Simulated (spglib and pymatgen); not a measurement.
Simulated powder pattern, Co Kα, λ = 1.79026 Å (kinematic, ideal powder, no thermal factors, no anomalous dispersion; the 14 strongest lines at most, above 1 %, up to 2θ = 90°):

```csv
2θ (°),I/Imax (%)
11.35,21
18.57,22
19.84,95
30.80,28
32.15,53
33.23,55
33.68,43
34.52,100
35.84,31
38.03,35
38.08,22
38.33,28
39.43,21
42.06,27
```

Problem. Which structure gives this pattern?
A. KNa2(PO3)3, P-1 (No. 2), a = 6.8525 Å, b = 7.0598 Å, c = 9.6012 Å, α = 87.08°, β = 70.62°, γ = 75.44°
B. K3La(PO4)2, P2₁/m (No. 11), a = 7.6121 Å, b = 5.7410 Å, c = 9.7382 Å, α = γ = 90.00°, β = 91.24°
C. NaFeP2O7, P2₁ (No. 4), a = 4.9052 Å, b = 8.2568 Å, c = 7.1684 Å, α = γ = 90.00°, β = 107.11°
D. Na2V(PO4)2, P4bm (No. 100), a = b = 8.3511 Å, c = 5.0238 Å, α = β = γ = 90.00°

Solution. A, KNa2(PO3)3, P-1 (No. 2), a = 6.8525 Å, b = 7.0598 Å, c = 9.6012 Å, α = 87.08°, β = 70.62°, γ = 75.44°

Other candidates: NaFeP2O7, DFT-relaxed, Materials Project mp-752506; K3La(PO4)2, DFT-relaxed, Materials Project mp-1019793; Na2V(PO4)2, DFT-relaxed, Materials Project mp-19329.

Coordinates from mp-17889 of the Materials Project (computed, not measured). (spglib and pymatgen; tolerance 0.01 Å.)
